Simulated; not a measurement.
A geometry optimisation was started from the structure below. [Al(Me)2(OSiH3)]+ (intended: bonds 2 Al–C, 1 Al–O, 6 C–H, 3 H–Si, 1 O–Si), positions of O10 and Si11 exchanged.

```xyz
14

Al     0.0954     0.4994     0.2844
C      1.6203     1.6581    -0.2751
H      2.5876     1.1944    -0.0558
H      1.6075     2.6236     0.2369
H      1.6130     1.8549    -1.3507
C     -1.1527     0.7774     1.8170
H     -1.7976    -0.0951     1.9593
H     -1.8071     1.6404     1.6727
H     -0.6250     0.9513     2.7588
O     -0.4375    -2.2759    -1.4422
Si    -0.1706    -0.8956    -0.6243
H     -1.6797    -2.8560    -0.9256
H      0.7067    -3.1545    -1.1990
H     -0.5603    -1.9223    -2.8566
```
Charge +1, spin multiplicity 2.

Does this structure survive relaxation with PBE0/def2-TZVP, unrestricted, and what comes out?

After 61 energy evaluations the energy has fallen by 14.11 eV and it rearranges. Against the start: Newly counted as bonds: O10–H13 (1.46 → 0.97 Å), O10–H14 (1.46 → 0.97 Å), Si11–H12 (2.49 → 1.49 Å). The end point (C1): minimum.

Final geometry:
```xyz
14

Al    -0.0909     0.5736     0.5267
C      1.4975     1.3056    -0.3068
H      2.2845     0.5578    -0.4396
H      1.9092     2.1139     0.3037
H      1.2704     1.7260    -1.2921
C     -1.2458     1.0554     1.9987
H     -1.5643     0.1920     2.5879
H     -2.1511     1.5469     1.6265
H     -0.7408     1.7573     2.6680
O      0.2836    -2.0927    -1.9232
Si    -1.0330    -1.3941    -0.7430
H     -1.3317    -2.7453    -0.1904
H      0.2746    -3.0306    -2.1638
H      0.6378    -1.5658    -2.6529
```

Another start of this set ends 1.21 eV lower at this level (the intended structure, bonds 2 Al–C, 1 Al–O, 6 C–H, 3 H–Si, 1 O–Si; C1). At the end point <S²> = 0.76. On the way the run lingered on a plateau 0.124 eV above its end. Bonds are judged by distance (1.2 times the sum of covalent radii, 1.32 for bridging hydrogen, 1.5 where pieces are held stiffly; atoms across a flat four-ring of two O, N, S or halogen bridges, and doubly bridged s-block atoms, are not joined).
